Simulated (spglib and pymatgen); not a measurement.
```
CELL_PARAMETERS angstrom
      3.74467    -1.83106     0.00000
      3.74467     1.83106     0.00000
     -0.72685     0.00000     6.46594
ATOMIC_POSITIONS crystal
  Cr 0.00000 0.00000 0.00000
  Br 0.64577 0.64577 0.23323
  Br 0.35423 0.35423 0.76677
```

Question: Compute the reciprocal basis b1, b2, b3 (a_i·b_j = 2π δ_ij).

Answer: rows in 1/Å:
```
 0.8390  -1.7157   0.0943
 0.8390   1.7157   0.0943
 0.0000   0.0000   0.9717
```

Zone volume 2.797 Å⁻³.

Question: How many irreducible k-points remain of a Γ-centred 10×10×6 mesh, with time reversal?

Answer: 172 of 600.

Structure: Materials Project mp-567624, relaxed with DFT. Analysis: spglib and pymatgen, 0.01 Å.
